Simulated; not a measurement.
Si (diamond structure), cell Si64, started from the crystal [in the run: it stayed crystalline; mean temperature 1031 K (target 1060 K); density 2.23 g/cm³, volume +4 % from the start crystal's; Γ point only, which a denser mesh shifts by -0.5 GPa in pressure and 0.06 eV/Å in forces]. 

Sketch as numbers the mass-weighted velocity spectrum (vibrational or phonon density of states, unit area over THz) that PBE gives.


```json
[
 {"f (THz)": "0.4", "total": "0.000"},
 {"f (THz)": "1.4", "total": "0.000"},
 {"f (THz)": "2.5", "total": "0.049"},
 {"f (THz)": "3.5", "total": "0.14"},
 {"f (THz)": "4.6", "total": "0.004"},
 {"f (THz)": "5.6", "total": "0.13"},
 {"f (THz)": "6.7", "total": "0.034"},
 {"f (THz)": "7.7", "total": "0.042"},
 {"f (THz)": "8.8", "total": "0.012"},
 {"f (THz)": "9.8", "total": "0.058"},
 {"f (THz)": "10.9", "total": "0.075"},
 {"f (THz)": "11.9", "total": "0.12"},
 {"f (THz)": "13.0", "total": "0.24"},
 {"f (THz)": "14.0", "total": "0.031"},
 {"f (THz)": "15.1", "total": "0.005"},
 {"f (THz)": "16.1", "total": "0.003"},
 {"f (THz)": "17.2", "total": "0.001"},
 {"f (THz)": "18.2", "total": "0.001"},
 {"f (THz)": "19.3", "total": "0.002"},
 {"f (THz)": "20.3", "total": "0.001"},
 {"f (THz)": "21.4", "total": "0.001"},
 {"f (THz)": "22.4", "total": "0.001"},
 {"f (THz)": "23.5", "total": "0.002"},
 {"f (THz)": "24.6", "total": "0.002"},
 {"f (THz)": "25.6", "total": "0.001"}
]
```
Each row is the mean over a bin 1.1 THz wide; the run resolves 0.5 THz. So small a cell holds few wavevectors, so the spectrum is spikier than the bulk's.
